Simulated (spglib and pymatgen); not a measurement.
Space group P-31c (No. 163); a = 4.873 Å, b = 4.873 Å, c = 15.595 Å, α = 90.00°, β = 90.00°, γ = 120.00°

```
atom  site  symmetry       x       y       z
----  ----  --------  ------  ------  ------
Na      2a       3.2  0.0000  0.0000  0.2500
Na      2b      -3..  0.0000  0.0000  0.0000
Al      4f       3..  0.6667  0.3333  0.1388
B       4f       3..  0.3333  0.6667  0.1041
O      12i         1  0.0393  0.3944  0.1041
O       2d       3.2  0.6667  0.3333  0.2500
```

### Question
Expand the sites to the full conventional cell.

### Answer
26 atoms, in fractional coordinates:

| atom | x | y | z |
|---|---|---|---|
| Na | 0.0000 | 0.0000 | 0.2500 |
| Na | 0.0000 | 0.0000 | 0.7500 |
| Na | 0.0000 | 0.0000 | 0.0000 |
| Na | 0.0000 | 0.0000 | 0.5000 |
| Al | 0.3333 | 0.6667 | 0.6388 |
| Al | 0.3333 | 0.6667 | 0.8612 |
| Al | 0.6667 | 0.3333 | 0.1388 |
| Al | 0.6667 | 0.3333 | 0.3612 |
| B | 0.3333 | 0.6667 | 0.1041 |
| B | 0.3333 | 0.6667 | 0.3959 |
| B | 0.6667 | 0.3333 | 0.6041 |
| B | 0.6667 | 0.3333 | 0.8959 |
| O | 0.0393 | 0.3944 | 0.1041 |
| O | 0.0393 | 0.6449 | 0.3959 |
| O | 0.3551 | 0.3944 | 0.3959 |
| O | 0.3551 | 0.9607 | 0.1041 |
| O | 0.3944 | 0.0393 | 0.6041 |
| O | 0.3944 | 0.3551 | 0.8959 |
| O | 0.6056 | 0.6449 | 0.1041 |
| O | 0.6056 | 0.9607 | 0.3959 |
| O | 0.6449 | 0.0393 | 0.8959 |
| O | 0.6449 | 0.6056 | 0.6041 |
| O | 0.9607 | 0.3551 | 0.6041 |
| O | 0.9607 | 0.6056 | 0.8959 |
| O | 0.3333 | 0.6667 | 0.7500 |
| O | 0.6667 | 0.3333 | 0.2500 |

Structure: Materials Project mp-554041, relaxed with DFT. (spglib and pymatgen; tolerance 0.01 Å.)
